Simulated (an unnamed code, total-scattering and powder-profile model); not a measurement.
# Zn₇Sn: reading the sample from its peak shapes and positions

Space group Fm-3m (no. 225), a = 7.9753 Å.

```csv
site,atom,x,y,z
4a,Sn,0,0,0
4b,Zn,1/2,0,0
24d,Zn,0,3/4,3/4
```

A made-up structure: cell and coordinates come from a PBEsol relaxation of a made-up starting structure.

Simulated profile: kinematic lines, pseudo-Voigt shape with a Gaussian part from the instrument and a Lorentzian part 0.9λ/(D cos θ) + 4ε tan θ from the sample; no absorption or asymmetry.

Set-up: Cu Kα1+Kα2 X-rays, λ = 1.5406 Å (Kα1); 10° to 135° in steps of 0.01°; instrument width H² = U tan²θ + V tan θ + W with U = 0.00827, V = -0.00697, W = 0.0107 deg²; strongest peak 10000 counts, Poisson noise, background 2 % of it at low angle.

Reference scan (large, strain-free, randomly oriented crystallites), peaks as picked:

```csv
2θ (°),height,FWHM (°)
19.270,4.7,0.112
22.300,2.6,0.118
31.707,1.8,0.146
37.371,2.1,0.159
39.098,100.0,0.156
45.455,46.7,0.112
45.569,23.9,0.029
49.798,1.0,0.114
51.188,0.8,0.131
56.463,0.6,0.088
60.245,0.6,0.119
66.235,26.4,0.097
66.416,12.7,0.084
69.706,0.6,0.120
70.828,0.5,0.071
79.681,27.8,0.104
79.923,13.7,0.099
84.007,8.1,0.103
84.260,4.0,0.100
101.181,3.6,0.122
101.531,2.0,0.109
114.694,11.3,0.143
115.148,5.9,0.138
119.500,10.3,0.160
```

Second sample, same set-up:

| 2θ (°) | height | FWHM (°) |
| --- | --- | --- |
| 19.264 | 4.0 | 0.248 |
| 22.302 | 2.2 | 0.234 |
| 31.726 | 1.8 | 0.230 |
| 37.371 | 2.4 | 0.242 |
| 39.111 | 100.0 | 0.264 |
| 45.465 | 45.1 | 0.283 |
| 49.849 | 0.8 | 0.365 |
| 51.217 | 0.8 | 0.342 |
| 56.573 | 0.5 | 0.371 |
| 60.238 | 0.6 | 0.289 |
| 66.246 | 22.2 | 0.359 |
| 69.732 | 0.6 | 0.370 |
| 79.689 | 21.6 | 0.424 |
| 84.005 | 6.0 | 0.448 |
| 101.191 | 2.7 | 0.551 |
| 114.729 | 8.3 | 0.677 |
| 119.541 | 7.6 | 0.501 |
| 119.978 | 4.4 | 0.153 |

Picked widths are read at half the prominence, so those of peaks with close neighbours or at the end of the range are artefacts.

With this source every line has a Kα2 partner of half the height 0.285° tan θ higher; where the pair is resolved both are picked and the widths read narrow. Widths of the Kα1 components of isolated lines, as a doublet fit would give them without noise (reference, second sample): 111 0.099° and 0.210°, 222 0.096° and 0.214°, 400 0.096° and 0.217°, 440 0.098° and 0.233°, 622 0.103° and 0.251°, 444 0.105° and 0.259°, 800 0.120° and 0.301°, 662 0.141° and 0.354°, 840 0.152° and 0.379°.

Q: Name the cause of the difference and estimate its size.

The peaks are wider. Take the Kα1 widths H, against H₀ of the reference:

| hkl | 2θ (°) | H (°) | H₀ (°) | β cos θ (10⁻³) | 4 sin θ |
| --- | --- | --- | --- | --- | --- |
| 111 | 19.26 | 0.210 | 0.099 | 2.814 | 0.669 |
| 222 | 39.09 | 0.214 | 0.096 | 2.809 | 1.338 |
| 400 | 45.45 | 0.217 | 0.096 | 2.808 | 1.545 |
| 440 | 66.24 | 0.233 | 0.098 | 2.805 | 2.185 |
| 622 | 79.68 | 0.251 | 0.103 | 2.801 | 2.563 |
| 444 | 84.00 | 0.259 | 0.105 | 2.802 | 2.677 |
| 800 | 101.19 | 0.301 | 0.120 | 2.801 | 3.091 |
| 662 | 114.71 | 0.354 | 0.141 | 2.801 | 3.368 |
| 840 | 119.51 | 0.379 | 0.152 | 2.801 | 3.456 |

With β = H − H₀²/H in radians, a Williamson–Hall line β cos θ = 0.9λ/D + 4ε sin θ has intercept 2.815×10⁻³ and slope -0.005×10⁻³, so D ≈ 49 nm and no strain shows.

The simulation used crystallites of 50 nm.

Measured cost: 5.4 s on 4 threads of Intel Xeon Platinum 8581C at 2.10GHz (Emerald Rapids), shared host (unnamed code, cell relaxation, PBEsol, Zn7Sn, 8 atoms, k-mesh 6×6×6, cutoff 420 eV).

[Logs are printed without paths, hosts, clocks, repeated set-up lines and the standing remarks that a program may print on its own settings, such as how far it seeks lower states.]

[A formula made up here can match a known compound.]
